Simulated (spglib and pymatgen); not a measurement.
```yaml
crystal:
  lattice:
    - [-2.20762, 2.20762, 5.02563]
    - [2.20762, -2.20762, 5.02563]
    - [2.20762, 2.20762, -5.02563]
  atoms:
    - { symbol: Pr, position: [0.00220, 0.00220, 0.00000] }
    - { symbol: Ge, position: [0.73936, 0.23936, 0.50000] }
    - { symbol: Ge, position: [0.23936, 0.73936, 0.50000] }
    - { symbol: Ge, position: [0.58037, 0.58037, 0.00000] }
    - { symbol: Rh, position: [0.34210, 0.34210, 0.00000] }
```

### Question
Compute the reciprocal basis b1, b2, b3 (a_i·b_j = 2π δ_ij).

### Answer
rows in 1/Å:
```
0.0000  1.4231  0.6251
1.4231  0.0000  0.6251
1.4231  1.4231  0.0000
```

Zone volume 2.532 Å⁻³.

### Question
How many irreducible k-points remain of a Γ-centred 14×14×14 mesh, with time reversal?

### Answer
244 of 2744.

### Question
Give a standard band path and its points in this reciprocal basis.

### Answer
Several could match; the one computed here: the path of Hinuma et al. (seekpath, lattice type tI2): Γ–X, X–P, P–N, N–Γ, Γ–M, M–S, S_0–Γ, X–R, G–M.

```csv
point,k1,k2,k3
Γ,0.0000,0.0000,0.0000
X,0.0000,0.0000,0.5000
P,0.2500,0.2500,0.2500
N,0.0000,0.5000,0.0000
M,0.5000,0.5000,-0.5000
S,0.2982,0.7018,-0.2982
S_0,-0.2982,0.2982,0.2982
R,-0.0965,0.0965,0.5000
G,0.5000,0.5000,-0.0965
```

The structure is the DFT-relaxed one (GGA, GGA+U or r2SCAN) of Materials Project entry mp-13072. Analysis: spglib and pymatgen, 0.01 Å.
